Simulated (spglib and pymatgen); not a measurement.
Space group I4/mcm (No. 140); a = 8.1559 Å, b = 8.1559 Å, c = 14.9952 Å, α = 90.00°, β = 90.00°, γ = 90.00°

| atom | site | symmetry | x | y | z |
|---|---|---|---|---|---|
| Cs | 4a | 422 | 0.0000 | 0.0000 | 0.2500 |
| Pb | 8h | m.2m | 0.1665 | 0.3335 | 0.0000 |
| Cl | 4c | 4/m.. | 0.0000 | 0.0000 | 0.0000 |
| Cl | 16l | ..m | 0.3456 | 0.1544 | 0.1236 |

Task: Expand the sites to the full conventional cell.

Result: 32 atoms, in fractional coordinates:

```tsv
atom	x	y	z
Cs	0.0000	0.0000	0.2500
Cs	0.0000	0.0000	0.7500
Cs	0.5000	0.5000	0.2500
Cs	0.5000	0.5000	0.7500
Pb	0.1665	0.3335	0.0000
Pb	0.1665	0.6665	0.5000
Pb	0.3335	0.1665	0.5000
Pb	0.3335	0.8335	0.0000
Pb	0.6665	0.1665	0.0000
Pb	0.6665	0.8335	0.5000
Pb	0.8335	0.3335	0.5000
Pb	0.8335	0.6665	0.0000
Cl	0.0000	0.0000	0.0000
Cl	0.0000	0.0000	0.5000
Cl	0.5000	0.5000	0.0000
Cl	0.5000	0.5000	0.5000
Cl	0.1544	0.3456	0.3764
Cl	0.1544	0.3456	0.6236
Cl	0.1544	0.6544	0.1236
Cl	0.1544	0.6544	0.8764
Cl	0.3456	0.1544	0.1236
Cl	0.3456	0.1544	0.8764
Cl	0.3456	0.8456	0.3764
Cl	0.3456	0.8456	0.6236
Cl	0.6544	0.1544	0.3764
Cl	0.6544	0.1544	0.6236
Cl	0.6544	0.8456	0.1236
Cl	0.6544	0.8456	0.8764
Cl	0.8456	0.3456	0.1236
Cl	0.8456	0.3456	0.8764
Cl	0.8456	0.6544	0.3764
Cl	0.8456	0.6544	0.6236
```

The structure is the DFT-relaxed one (GGA, GGA+U or r2SCAN) of Materials Project entry mp-984872. Worked out with spglib and pymatgen to 0.01 Å.
